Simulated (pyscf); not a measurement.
H₂C=CH–CH=OH⁺ (SMILES C=CC=[OH+]), singlet

Gas-phase minimum from PySCF at ωB97X-D3(BJ)/def2-SVP, one conformer. 

```
C
C 1 1.3555
H 2 1.0955 1 121.16
H 1 1.0961 2 121.90 3 -0.01
H 2 1.0966 3 117.08 1 179.99
C 1 1.4213 4 119.95 2 -180.00
O 6 1.2712 1 125.67 4 0.03
H 7 0.9783 6 114.77 1 0.00
H 6 1.1003 7 113.12 8 -180.00
```
Charge +1, spin multiplicity 1.

Properties at ωB97X-D3(BJ)/def2-SVP:

```
Quantity                                                                                                                                                                                                                                   Result
---------------------------------------------------------------------------------------------------------------------  --------------------------------------------------------------------------------------------------------------------------
Harmonic wavenumbers, unscaled                                                                                         189, 319, 562, 566, 821, 961, 981, 1090, 1115, 1154, 1289, 1320, 1412, 1462, 1641, 1697, 3179, 3209, 3214, 3292, 3711 cm⁻¹
Zero-point energy                                                                                                                                                                                                                   47.4 kcal/mol
Rotational symmetry number                                                                                                                                                                                                                      1
Entropy of this conformer at 298 K and 1 atm, rigid rotor and harmonic oscillator, modes under 100 cm⁻¹ raised to 100                                                                                                             279.6 J/(mol K)
Dipole moment                                                                                                                                                                                                                   depends on origin
```

Single-point totals, which compare only within one level (frozen core for MP2 and CC):

| level | total energy (hartree) |
|---|---|
| ωB97X-D3(BJ)/def2-TZVP | -192.37353 |
| PBE/def2-TZVP | -192.07132 |
| r²SCAN/def2-TZVP | -192.19634 |
| B3LYP-D3(BJ)/def2-TZVP | -192.32197 |
| PBE0-D3(BJ)/def2-TZVP | -192.08488 |
| M06-2X/def2-TZVP | -192.21564 |
| ωB97M-D3(BJ)/def2-TZVP | -192.35340 |
| HF/def2-TZVPP | -191.16858 |
| MP2/def2-TZVPP | -191.85773 |
| CCSD/def2-TZVPP | -191.88592 |
| CCSD(T)/def2-TZVPP | -191.91784 |

Soft torsions are taken as harmonic, which can shift the entropy by several J/(mol K). The CCSD(T) − MP2 part came from the unnamed code, without density fitting, on the same reference.
